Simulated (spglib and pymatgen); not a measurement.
## BaTi2As2O in P4/mmm

```cif
data_As2BaOTi2
_chemical_formula_sum 'Ba1 Ti2 As2 O1'
_space_group_name_H-M_alt 'P4/mmm'
_space_group_IT_number 123
_space_group_name_Hall '-P 4 2'
_cell_length_a 4.06497
_cell_length_b 4.06497
_cell_length_c 7.36739
_cell_angle_alpha 90.000
_cell_angle_beta 90.000
_cell_angle_gamma 90.000
loop_
_atom_site_label
_atom_site_type_symbol
_atom_site_symmetry_multiplicity
_atom_site_Wyckoff_symbol
_atom_site_fract_x
_atom_site_fract_y
_atom_site_fract_z
_atom_site_occupancy
Ba1 Ba 1 d 0.50000 0.50000 0.50000 1
Ti1 Ti 2 f 0.00000 0.50000 0.00000 1
As1 As 2 g 0.00000 0.00000 0.24300 1
O1 O 1 c 0.50000 0.50000 0.00000 1
```

Question: Do the factor-group analysis of the Γ-point phonons.

Answer: Point group 4/mmm, 6 atoms in the primitive cell, 18 modes. Γ = A1g + Eg + 4A2u + B2u + 5Eu. Acoustic: A2u + Eu. IR active: 3A2u + 4Eu. Raman active: A1g + Eg. Silent: B2u. (Labels as in phonopy's character tables, standard setting.)

Coordinates from mp-1018735 of the Materials Project (computed, not measured). Analysis: spglib and pymatgen, 0.01 Å.
